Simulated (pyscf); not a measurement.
A first-order saddle from PySCF, ωB97X-D3(BJ)/def2-SVP:

```xyz
6

N     -0.4259    -1.7602     0.9772
Si    -0.6741    -0.2020     0.5564
H      0.7965    -0.6629     0.5332
N     -1.7057     0.5975    -0.5382
H     -2.3748     0.1047    -1.1226
H     -1.7884     1.6065    -0.5937
```
Charge 0, spin multiplicity 2.

Surface: doublet, charge 0. Lowest wavenumbers (cm⁻¹): 1490i, 210, 284, 314, 424.

Question: Which two sides does it connect, and which bonds change?

Answer: [HN=Si–NH₂]• (SMILES N=[Si]N) ⇌ [N=SiH–NH₂]• (SMILES [N]=[SiH]N), a hydrogen shift read from left to right: H–N broken and H–Si formed. At ωB97M-D3(BJ)/def2-TZVP it lies +2.66 eV from the left side and +1.44 eV from the right (each side as separated species at their lowest minima found). One saddle was located; it need not be the lowest between these sides.
